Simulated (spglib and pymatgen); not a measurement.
Simulated powder pattern, Fe Kα, λ = 1.93735 Å (kinematic, ideal powder, no thermal factors, no anomalous dispersion; the 14 strongest lines at most, above 1 %, up to 2θ = 90°):

```json
[
 {"2θ (°)": "17.15", "I/Imax (%)": "39"},
 {"2θ (°)": "34.70", "I/Imax (%)": "45"},
 {"2θ (°)": "38.48", "I/Imax (%)": "11"},
 {"2θ (°)": "39.83", "I/Imax (%)": "86"},
 {"2θ (°)": "44.87", "I/Imax (%)": "100"},
 {"2θ (°)": "56.94", "I/Imax (%)": "7.9"},
 {"2θ (°)": "61.87", "I/Imax (%)": "35"},
 {"2θ (°)": "68.70", "I/Imax (%)": "30"},
 {"2θ (°)": "71.41", "I/Imax (%)": "6.5"},
 {"2θ (°)": "72.93", "I/Imax (%)": "21"},
 {"2θ (°)": "73.24", "I/Imax (%)": "6.4"},
 {"2θ (°)": "79.32", "I/Imax (%)": "30"},
 {"2θ (°)": "82.46", "I/Imax (%)": "13"},
 {"2θ (°)": "85.88", "I/Imax (%)": "17"}
]
```

Problem. Pick the candidate that matches the pattern.
(A) Rb3ErF6, Fm-3m (No. 225), a = b = c = 9.4847 Å, α = β = γ = 90.00°
(B) Rb2TeO3, C2/m (No. 12), a = 11.6467 Å, b = 6.4361 Å, c = 7.5118 Å, α = γ = 90.00°, β = 94.94°
(C) RbH3O2, Cmc2₁ (No. 36), a = 4.2210 Å, b = 10.8746 Å, c = 5.9398 Å, α = β = γ = 90.00°
(D) RbErO2, R-3m, hexagonal axes (No. 166), a = b = 3.4334 Å, c = 19.4872 Å, α = β = 90.00°, γ = 120.00°

Solution. D, RbErO2, R-3m, hexagonal axes (No. 166), a = b = 3.4334 Å, c = 19.4872 Å, α = β = 90.00°, γ = 120.00°

Other candidates: RbH3O2, DFT-relaxed, Materials Project mp-28264; Rb3ErF6, DFT-relaxed, Materials Project mp-1206448; Rb2TeO3, DFT-relaxed, Materials Project mp-8248.

Structure: Materials Project mp-7477, relaxed with DFT. By spglib and pymatgen, symprec 0.01 Å.
